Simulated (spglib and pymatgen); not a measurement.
# ScMn$_{2}$ in P6₃/mmc

Space group P6₃/mmc (No. 194); a = 5.3424 Å, b = 5.3424 Å, c = 8.2347 Å, α = 90.00°, β = 90.00°, γ = 120.00°

| atom | site | symmetry | x | y | z |
|---|---|---|---|---|---|
| Sc | 4f | 3m. | 0.3333 | 0.6667 | 0.0659 |
| Mn | 2a | -3m. | 0.0000 | 0.0000 | 0.0000 |
| Mn | 6h | mm2 | 0.3420 | 0.1710 | 0.2500 |

Problem. Describe the stacking of atomic layers parallel to (001) and the surface mesh of an ideal cut.

Solution. Surface mesh 5.342 Å × 5.342 Å, angle 120.0°, area 24.72 Å². The stacking repeats (up to a lateral shift) every 8.235 Å. Layers (atoms within 0.1 Å grouped), per mesh:

```tsv
layer	height (Å)	atoms	gap to next (Å)
1	0.00	Mn3	1.52
2	1.52	Sc	0.54
3	2.06	Mn	0.54
4	2.60	Sc	1.52
5	4.12	Mn3	1.52
6	5.63	Sc	0.54
7	6.18	Mn	0.54
8	6.72	Sc	1.52
```

The structure is the DFT-relaxed one (GGA, GGA+U or r2SCAN) of Materials Project entry mp-2039. Worked out with spglib and pymatgen to 0.01 Å.
